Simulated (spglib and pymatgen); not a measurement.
Space group P-62m (No. 189); a = 8.4903 Å, b = 8.4903 Å, c = 4.0572 Å, α = 90.00°, β = 90.00°, γ = 120.00°

```json
[
 {"atom": "Yb", "site": "3g", "symmetry": "m2m", "x": "0.6194", "y": "0.6194", "z": "0.5000"},
 {"atom": "Mg", "site": "2c", "symmetry": "-6..", "x": "0.3333", "y": "0.6667", "z": "0.0000"},
 {"atom": "Mg", "site": "1b", "symmetry": "-62m", "x": "0.0000", "y": "0.0000", "z": "0.5000"},
 {"atom": "Pb", "site": "3f", "symmetry": "m2m", "x": "0.2869", "y": "0.2869", "z": "0.0000"}
]
```

In the conventional cell, repeated periodically, the Mg atom at (0.3333, 0.6667, 0.0000) of the first cell is removed; no atom relaxes.

Question: Which space group has the crystal after this change?

Answer: Hexagonal, point group -6 (order 6, from 12), Pearson symbol hP8. Sites in one of the equivalent settings:

Space group P-6 (No. 174); a = b = 8.4903 Å, c = 4.0572 Å, α = β = 90.00°, γ = 120.00°

```tsv
atom	site	symmetry	x	y	z
Yb	3k	m..	0.6194	0.6194	0.5000
Mg	1e	-6..	0.6667	0.3333	0.0000
Mg	1b	-6..	0.0000	0.0000	0.5000
Pb	3j	m..	0.2869	0.2869	0.0000
```

Coordinates from mp-1079319 of the Materials Project (computed, not measured). Worked out with spglib and pymatgen to 0.01 Å.
